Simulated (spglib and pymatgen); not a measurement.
Film: IrF4, Fdd2 (No. 43), a = 9.2288 Å, b = 9.7359 Å, c = 5.6617 Å, α = β = γ = 90.00°.

Substrate: SrTiO3, Pm-3m (No. 221), a = b = c = 3.9127 Å, α = β = γ = 90.00°; face (001).

How well do low-index faces of IrF4 match SrTiO3 (001)? Give a small common cell within about 3 % in length and 1 % in angle.

Several could match; the one computed here: lattice matching after Zur and McGill, cells up to 250 Å², about 3 % in length and 1 % in angle, strain as put on the film; geometry alone, chemistry at the interface ignored.

```tsv
film face	film meshes	substrate meshes	area (Å²)	side 1 (Å)	side 2 (Å)	angle (°)	strain 1 (%)	strain 2 (%)
(100)	5	9	137.8	5.53	25.05	83.7	-1.7	+1.8
(010)	3	5	76.5	5.53	14.11	78.7	-2.3	-0.2
(001)	none	–	–	–	–	–	–	–
(110)	5	12	183.7	5.53	33.20	90.0	-2.3	-1.0
```

SrTiO3: Structure: Materials Project mp-5229, relaxed with DFT.

Coordinates from mp-13841 of the Materials Project (computed, not measured). Worked out with spglib and pymatgen to 0.01 Å.
